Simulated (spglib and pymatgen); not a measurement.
Given:

```
CELL_PARAMETERS angstrom
      5.94196     0.00000     0.00000
      0.00000     3.52983     0.00000
     -2.16966     0.00000    12.15044
ATOMIC_POSITIONS crystal
  Si 0.51300 0.25000 0.07730
  Si 0.48700 0.75000 0.92270
  Si 0.97760 0.25000 0.14000
  Si 0.02240 0.75000 0.86000
  Si 0.63780 0.75000 0.63620
  Si 0.36220 0.25000 0.36380
  Si 0.89440 0.75000 0.42290
  Si 0.10560 0.25000 0.57710
  Si 0.46670 0.75000 0.22350
  Si 0.53330 0.25000 0.77650
  Rh 0.30010 0.75000 0.50030
  Rh 0.69990 0.25000 0.49970
  Rh 0.89210 0.25000 0.72650
  Rh 0.10790 0.75000 0.27350
  Rh 0.28610 0.75000 0.73020
  Rh 0.71390 0.25000 0.26980
  Rh 0.20910 0.75000 0.05030
  Rh 0.79090 0.25000 0.94970
```

Reduce this cell to its standard setting and name the space group.

Monoclinic, point group 2/m, Pearson symbol mP18; the primitive cell holds 18 atoms. Sites, in one of the equivalent choices of origin:

Space group P2₁/m (No. 11); a = 5.942 Å, b = 3.530 Å, c = 12.343 Å, α = γ = 90.00°, β = 100.12°

```json
[
 {"atom": "Si", "site": "2e", "symmetry": "m", "x": "0.5130", "y": "0.2500", "z": "0.0773"},
 {"atom": "Si", "site": "2e", "symmetry": "m", "x": "0.9776", "y": "0.2500", "z": "0.1400"},
 {"atom": "Si", "site": "2e", "symmetry": "m", "x": "0.3622", "y": "0.2500", "z": "0.3638"},
 {"atom": "Si", "site": "2e", "symmetry": "m", "x": "0.1056", "y": "0.2500", "z": "0.5771"},
 {"atom": "Si", "site": "2e", "symmetry": "m", "x": "0.4667", "y": "0.7500", "z": "0.2235"},
 {"atom": "Rh", "site": "2e", "symmetry": "m", "x": "0.6999", "y": "0.2500", "z": "0.4997"},
 {"atom": "Rh", "site": "2e", "symmetry": "m", "x": "0.1079", "y": "0.7500", "z": "0.2735"},
 {"atom": "Rh", "site": "2e", "symmetry": "m", "x": "0.7139", "y": "0.2500", "z": "0.2698"},
 {"atom": "Rh", "site": "2e", "symmetry": "m", "x": "0.2091", "y": "0.7500", "z": "0.0503"}
]
```

Coordinates from mp-568792 of the Materials Project (computed, not measured). (spglib and pymatgen; tolerance 0.01 Å.)
